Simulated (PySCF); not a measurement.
Job for PySCF: R-HF/STO-3G on C3H8O2 (SMILES COCCO).

```python
from pyscf import gto, scf, dft, mp
from pyscf.data.elements import chemcore

mol = gto.M(
    atom='''
    C     1.92607810    0.44640161    0.13500434
    O     0.53147938    0.63177631    0.24361194
    C    -0.19513635   -0.58447147    0.28687774
    C    -1.66600952   -0.23298419    0.26796552
    O    -2.02556407    0.45791965   -0.91695678
    H     2.38442290    1.43341039    0.09948573
    H     2.32356402   -0.10195649    0.99821524
    H     2.18536165   -0.10418728   -0.77783220
    H     0.05556272   -1.20285444   -0.58560614
    H     0.05289826   -1.14999619    1.19641820
    H    -1.90613184    0.36281847    1.15758816
    H    -2.26297921   -1.14572844    0.29737034
    H    -1.40354604    1.18985207   -1.01062900
    ''',
    basis='sto-3g',
    charge=0, spin=0, verbose=3, max_memory=1800)
mf = scf.RHF(mol)
mf.conv_tol = 1e-8
mf.max_cycle = 100
mf.kernel()
if not mf.converged:
    mf = mf.newton().run(mf.mo_coeff, mf.mo_occ)
```

The log:

```
converged SCF energy = -264.541921802819
```

The run converged.

Cost: around 0.15 core-seconds (rough).
